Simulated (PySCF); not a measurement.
Gas-phase reaction: 4 InF3 + O2 = 2 In2O + 6 F2

Computed with PySCF and rigid-rotor harmonic-oscillator thermochemistry at 1 bar. † marks an energy on the PBE0/def2-TZVP geometry and frequencies. MP2 freezes the core. Open shells (unrestricted): O2 (multiplicity 3); the rest are closed-shell singlets. In: scalar-relativistic def2 core potential, no spin-orbit coupling. MP2 isn't extrapolated to the basis-set limit.

MP2/def2-TZVPP† gives ΔH°(298 K) = 2939 kJ.

Problem. What do r2SCAN/def2-TZVP†, M06-2X/def2-TZVP†, ωB97M-V/def2-TZVP† give?

Solution. r2SCAN/def2-TZVP†: 2887 kJ; M06-2X/def2-TZVP†: 2989 kJ; ωB97M-V/def2-TZVP†: 2873 kJ. For scale, ΔH°(298 K) is 2939 kJ at this level, 2873 kJ at ωB97M-V/def2-TZVP†, and runs from 1881 to 3231 kJ over the 18 levels computed.
